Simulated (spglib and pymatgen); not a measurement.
Data:

```xyz
28
Lattice="11.1758 0.0000 0.0000 0.0000 5.1351 0.0000 0.0000 0.0000 5.2601" Properties=species:S:1:pos:R:3 pbc="T T T"
Li     4.7019     5.0379     1.3774
Li     6.4739     0.0972     4.0075
Li     0.8860     2.4704     4.0075
Li    10.2898     2.6647     1.3774
H      1.7948     5.1002     3.2543
H      9.3810     0.0349     0.6242
H      3.7931     2.5326     0.6242
H      7.3828     2.6025     3.2543
H      7.0441     2.9036     0.7893
H      4.1317     2.2315     3.4194
H      9.7196     0.3360     3.4194
H      1.4562     4.7990     0.7893
P      3.8512     3.5170     3.9185
P      7.3246     1.6181     1.2884
P      1.7367     0.9494     1.2884
P      9.4391     4.1857     3.9185
O      4.7856     4.5398     3.3002
O      6.3902     0.5953     0.6701
O      0.8023     1.9723     0.6701
O     10.3735     3.1628     3.3002
O      1.3836     0.8338     2.8499
O      9.7923     4.3013     0.2198
O      4.2044     3.4014     0.2198
O      6.9715     1.7337     2.8499
O      2.3573     3.7702     3.7129
O      8.8185     1.3649     1.0829
O      3.2306     1.2027     1.0829
O      7.9452     3.9324     3.7129
```

### Question
What is the symmetry of this crystal? Give space group, standard cell and sites.

### Answer
Orthorhombic, point group mm2, Pearson symbol oP28; the primitive cell holds 28 atoms. Sites, in one of the equivalent choices of origin:

Space group Pna2₁ (No. 33); a = 11.1758 Å, b = 5.1351 Å, c = 5.2601 Å, α = 90.00°, β = 90.00°, γ = 90.00°

| atom | site | symmetry | x | y | z |
|---|---|---|---|---|---|
| Li | 4a | 1 | 0.0793 | 0.4811 | 0.7619 |
| H | 4a | 1 | 0.3394 | 0.4932 | 0.1187 |
| H | 4a | 1 | 0.1303 | 0.9346 | 0.1501 |
| P | 4a | 1 | 0.1554 | 0.1849 | 0.2449 |
| O | 4a | 1 | 0.0718 | 0.3841 | 0.1274 |
| O | 4a | 1 | 0.1238 | 0.1624 | 0.5418 |
| O | 4a | 1 | 0.2891 | 0.2342 | 0.2059 |

Structure: Materials Project mp-23931, relaxed with DFT. (spglib and pymatgen; tolerance 0.01 Å.)
